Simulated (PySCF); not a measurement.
Gas-phase reaction: 4 (CH3)2SiH2 + C4H2 → 4 vinylsilane + 2 C2H5

Method: PySCF energies (xtb for GFN2) plus ideal-gas RRHO corrections (1 bar). † marks an energy on the PBE0/def2-TZVP geometry and frequencies; other levels use their own. CCSD(T) freezes the core. Open shells (unrestricted): C2H5 (multiplicity 2); the rest are closed-shell singlets. GFN2 has no spin-polarisation term. CCSD(T) isn't extrapolated to the basis-set limit.

```csv
level,"ΔH°(298 K), kJ"
CCSD(T)/def2-SVP†,…
CCSD(T)/def2-TZVPP†,…
GFN2-xTB,423
M06-2X/def2-TZVP†,512
PBE/def2-SVP,474
PBE0/def2-QZVP†,…
PBE0/def2-TZVP,…
LDA/def2-TZVP†,570
ωB97M-V/def2-TZVP†,503
```

What belongs in the gaps?


- CCSD(T)/def2-SVP†, ΔH°(298 K), kJ: 438
- CCSD(T)/def2-TZVPP†, ΔH°(298 K), kJ: 489
- PBE0/def2-QZVP†, ΔH°(298 K), kJ: 488
- PBE0/def2-TZVP, ΔH°(298 K), kJ: 485
